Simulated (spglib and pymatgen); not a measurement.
## Zn2Pd in Cmm2

Space group Cmm2 (No. 35); a = 7.3450 Å, b = 7.4922 Å, c = 12.2475 Å, α = β = γ = 90.00°

```json
[
 {"atom": "Zn", "site": "4e", "symmetry": "m..", "x": "0.0000", "y": "0.2769", "z": "0.9945"},
 {"atom": "Zn", "site": "4c", "symmetry": "..2", "x": "0.2500", "y": "0.2500", "z": "0.8330"},
 {"atom": "Zn", "site": "4c", "symmetry": "..2", "x": "0.2500", "y": "0.2500", "z": "0.1669"},
 {"atom": "Zn", "site": "2a", "symmetry": "mm2", "x": "0.0000", "y": "0.0000", "z": "0.8341"},
 {"atom": "Zn", "site": "2a", "symmetry": "mm2", "x": "0.0000", "y": "0.0000", "z": "0.1706"},
 {"atom": "Zn", "site": "4d", "symmetry": ".m.", "x": "0.2765", "y": "0.0000", "z": "0.3331"},
 {"atom": "Zn", "site": "4d", "symmetry": ".m.", "x": "0.2820", "y": "0.0000", "z": "0.6696"},
 {"atom": "Zn", "site": "2a", "symmetry": "mm2", "x": "0.0000", "y": "0.0000", "z": "0.4976"},
 {"atom": "Zn", "site": "4c", "symmetry": "..2", "x": "0.2500", "y": "0.2500", "z": "0.4998"},
 {"atom": "Zn", "site": "2b", "symmetry": "mm2", "x": "0.0000", "y": "0.5000", "z": "0.1641"},
 {"atom": "Pd", "site": "4e", "symmetry": "m..", "x": "0.0000", "y": "0.2133", "z": "0.6618"},
 {"atom": "Pd", "site": "4e", "symmetry": "m..", "x": "0.0000", "y": "0.2245", "z": "0.3341"},
 {"atom": "Pd", "site": "2b", "symmetry": "mm2", "x": "0.0000", "y": "0.5000", "z": "0.5019"},
 {"atom": "Pd", "site": "2b", "symmetry": "mm2", "x": "0.0000", "y": "0.5000", "z": "0.8318"},
 {"atom": "Pd", "site": "4d", "symmetry": ".m.", "x": "0.2204", "y": "0.0000", "z": "0.0071"}
]
```

Task: Generate every atomic position in the conventional cell.

Result: 48 atoms, in fractional coordinates:

| atom | x | y | z |
|---|---|---|---|
| Zn | 0.0000 | 0.2769 | 0.9945 |
| Zn | 0.0000 | 0.7231 | 0.9945 |
| Zn | 0.5000 | 0.2231 | 0.9945 |
| Zn | 0.5000 | 0.7769 | 0.9945 |
| Zn | 0.2500 | 0.2500 | 0.8330 |
| Zn | 0.2500 | 0.7500 | 0.8330 |
| Zn | 0.7500 | 0.2500 | 0.8330 |
| Zn | 0.7500 | 0.7500 | 0.8330 |
| Zn | 0.2500 | 0.2500 | 0.1669 |
| Zn | 0.2500 | 0.7500 | 0.1669 |
| Zn | 0.7500 | 0.2500 | 0.1669 |
| Zn | 0.7500 | 0.7500 | 0.1669 |
| Zn | 0.0000 | 0.0000 | 0.8341 |
| Zn | 0.5000 | 0.5000 | 0.8341 |
| Zn | 0.0000 | 0.0000 | 0.1706 |
| Zn | 0.5000 | 0.5000 | 0.1706 |
| Zn | 0.2235 | 0.5000 | 0.3331 |
| Zn | 0.2765 | 0.0000 | 0.3331 |
| Zn | 0.7235 | 0.0000 | 0.3331 |
| Zn | 0.7765 | 0.5000 | 0.3331 |
| Zn | 0.2180 | 0.5000 | 0.6696 |
| Zn | 0.2820 | 0.0000 | 0.6696 |
| Zn | 0.7180 | 0.0000 | 0.6696 |
| Zn | 0.7820 | 0.5000 | 0.6696 |
| Zn | 0.0000 | 0.0000 | 0.4976 |
| Zn | 0.5000 | 0.5000 | 0.4976 |
| Zn | 0.2500 | 0.2500 | 0.4998 |
| Zn | 0.2500 | 0.7500 | 0.4998 |
| Zn | 0.7500 | 0.2500 | 0.4998 |
| Zn | 0.7500 | 0.7500 | 0.4998 |
| Zn | 0.0000 | 0.5000 | 0.1641 |
| Zn | 0.5000 | 0.0000 | 0.1641 |
| Pd | 0.0000 | 0.2133 | 0.6618 |
| Pd | 0.0000 | 0.7867 | 0.6618 |
| Pd | 0.5000 | 0.2867 | 0.6618 |
| Pd | 0.5000 | 0.7133 | 0.6618 |
| Pd | 0.0000 | 0.2245 | 0.3341 |
| Pd | 0.0000 | 0.7755 | 0.3341 |
| Pd | 0.5000 | 0.2755 | 0.3341 |
| Pd | 0.5000 | 0.7245 | 0.3341 |
| Pd | 0.0000 | 0.5000 | 0.5019 |
| Pd | 0.5000 | 0.0000 | 0.5019 |
| Pd | 0.0000 | 0.5000 | 0.8318 |
| Pd | 0.5000 | 0.0000 | 0.8318 |
| Pd | 0.2204 | 0.0000 | 0.0071 |
| Pd | 0.2796 | 0.5000 | 0.0071 |
| Pd | 0.7204 | 0.5000 | 0.0071 |
| Pd | 0.7796 | 0.0000 | 0.0071 |

The structure is the DFT-relaxed one (GGA, GGA+U or r2SCAN) of Materials Project entry mp-1215714. By spglib and pymatgen, symprec 0.01 Å.
